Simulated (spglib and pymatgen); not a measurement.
Space group Pnma (No. 62); a = 20.258 Å, b = 3.952 Å, c = 10.719 Å, α = 90.00°, β = 90.00°, γ = 90.00°

```tsv
atom	site	symmetry	x	y	z
Sc	4c	.m.	0.0089	0.7500	0.3945
Sc	4c	.m.	0.1361	0.2500	0.4314
Sc	4c	.m.	0.0315	0.2500	0.1208
Sc	4c	.m.	0.3928	0.2500	0.1597
Sc	4c	.m.	0.3356	0.2500	0.4663
Sc	4c	.m.	0.2285	0.2500	0.7454
Te	4c	.m.	0.2650	0.2500	0.0303
Te	4c	.m.	0.1252	0.7500	0.2236
Te	4c	.m.	0.0753	0.2500	0.8573
```

Question: Which lines does a powder of this crystal give with Mo Kα radiation (λ = 0.71073 Å)?

Answer: Simulated powder pattern, Mo Kα, λ = 0.71073 Å (kinematic, ideal powder, no thermal factors, no anomalous dispersion; the 30 strongest lines at most, above 1 %, up to 2θ = 45°):

```tsv
2θ (°)	I/Imax (%)	hkl
4.30	20	(101)
8.60	23	(202)
9.71	18	(302)
11.00	38	(011)
11.08	43	(402)+(210)
11.18	22	(111)
11.59	15	(103)
12.08	13	(600)
12.11	15	(203)
12.67	19	(601)
12.99	16	(112)
13.10	24	(410)
14.19	24	(312)
14.93	100	(511)
15.41	32	(013)
15.77	47	(204)
15.93	29	(213)
16.33	49	(512)
16.56	54	(313)
16.58	17	(801)
17.66	53	(612)
18.30	21	(504)
18.57	17	(901)
18.88	29	(214)
19.11	13	(712)
20.72	51	(020)
22.38	19	(813)
22.58	13	(315)+(11 0 1)
26.14	22	(224)
31.31	18	(14 1 2)+(11 1 5)
```

Structure: Materials Project mp-21576, relaxed with DFT. Analysis: spglib and pymatgen, 0.01 Å.
